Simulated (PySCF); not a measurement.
Gas-phase reaction: 2 ZrCl₃OH + O₂ ⇌ 2 ZrOCl₂ + 2 OH + Cl₂

Method: PySCF energies plus ideal-gas RRHO corrections (1 bar). † marks an energy on the PBE0/def2-TZVP geometry and frequencies; other levels use their own. Open shells (unrestricted): O₂ (multiplicity 3), OH (multiplicity 2); the rest are closed-shell singlets. Spin-orbit splitting is ignored; it lowers the true energy and changes the entropy of OH. Zr: scalar-relativistic def2 core potential, no spin-orbit coupling. ZrCl₃OH, ZrOCl₂: computed as isolated molecules; such fragments, hydroxides, amides, oligomers or adducts are transient or little studied in the gas.

ωB97X-V/def2-TZVP† gives ΔH°(298 K) = 899 kJ.

Q: What do HF/def2-TZVP†, ωB97M-V/def2-TZVP†, PBE/def2-SVP give?

A: HF/def2-TZVP†: 810 kJ; ωB97M-V/def2-TZVP†: 887 kJ; PBE/def2-SVP: 963 kJ. For scale, ΔH°(298 K) is 899 kJ at this level, 887 kJ at ωB97M-V/def2-TZVP†, and runs from 810 to 1024 kJ over the 18 levels computed.
